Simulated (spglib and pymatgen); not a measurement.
```cif
data_Ba8Mn4O24Re4
_chemical_formula_sum 'Ba8 Mn4 Re4 O24'
_space_group_name_H-M_alt 'Fm-3m'
_space_group_IT_number 225
_space_group_name_Hall '-F 4 2 3'
_cell_length_a 8.28857
_cell_length_b 8.28857
_cell_length_c 8.28857
_cell_angle_alpha 90.000
_cell_angle_beta 90.000
_cell_angle_gamma 90.000
loop_
_atom_site_label
_atom_site_type_symbol
_atom_site_symmetry_multiplicity
_atom_site_Wyckoff_symbol
_atom_site_fract_x
_atom_site_fract_y
_atom_site_fract_z
_atom_site_occupancy
Ba1 Ba 8 c 0.25000 0.25000 0.25000 1
Mn1 Mn 4 a 0.00000 0.00000 0.00000 1
Re1 Re 4 b 0.50000 0.50000 0.50000 1
O1 O 24 e 0.00000 0.00000 0.26490 1
```

### Question
With the formal charges Ba +2, Mn +4, Re +4, O -2, give the electrostatic site potentials and the Ewald energy per formula unit.

### Answer
Ewald energy -344.57 eV per Ba2MnReO6 (-33246 kJ/mol). Potentials: Ba (8c) -18.68 V, Mn (4a) -39.45 V, Re (4b) -47.19 V, O (24e) 22.32 V (zero of potential: the cell average). This is the point-charge term alone, without repulsion, polarisation or covalency.

The structure is the DFT-relaxed one (GGA, GGA+U or r2SCAN) of Materials Project entry mp-20813. Worked out with spglib and pymatgen to 0.01 Å.
